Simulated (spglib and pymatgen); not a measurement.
```yaml
crystal:
  lattice:
    - [5.24113, 0.00000, 0.00000]
    - [-2.62057, 4.53895, 0.00000]
    - [0.00000, 0.00000, 8.28454]
  atoms:
    - { symbol: Zr, position: [0.00000, 0.00000, 0.44165] }
    - { symbol: Zr, position: [0.00000, 0.00000, 0.06690] }
    - { symbol: Zr, position: [0.33333, 0.66667, 0.92851] }
    - { symbol: Mn, position: [0.66667, 0.33333, 0.50028] }
    - { symbol: Mn, position: [0.66667, 0.33333, 0.00231] }
    - { symbol: Mn, position: [0.83457, 0.66915, 0.74409] }
    - { symbol: Mn, position: [0.33085, 0.16543, 0.74409] }
    - { symbol: Mn, position: [0.83457, 0.16543, 0.74409] }
    - { symbol: Mn, position: [0.49821, 0.99642, 0.25762] }
    - { symbol: Mn, position: [0.00358, 0.50179, 0.25762] }
    - { symbol: Mn, position: [0.49821, 0.50179, 0.25762] }
    - { symbol: Al, position: [0.33333, 0.66667, 0.55521] }
```

Question: Convert this structure to an XYZ file.

Answer: 
```xyz
12
Lattice="5.2411 0.0000 0.0000 -2.6206 4.5390 0.0000 0.0000 0.0000 8.2845" Properties=species:S:1:pos:R:3 pbc="T T T"
Zr     0.0000     0.0000     3.6589
Zr     0.0000     0.0000     0.5542
Zr     0.0000     3.0260     7.6923
Mn     2.6206     1.5130     4.1446
Mn     2.6206     1.5130     0.0191
Mn     2.6206     3.0372     6.1644
Mn     1.3005     0.7509     6.1644
Mn     3.9406     0.7509     6.1644
Mn     0.0000     4.5227     2.1343
Mn    -1.2962     2.2776     2.1343
Mn     1.2962     2.2776     2.1343
Al     0.0000     3.0260     4.5997
```

Structure: Materials Project mp-1215704, relaxed with DFT. By spglib and pymatgen, symprec 0.01 Å.
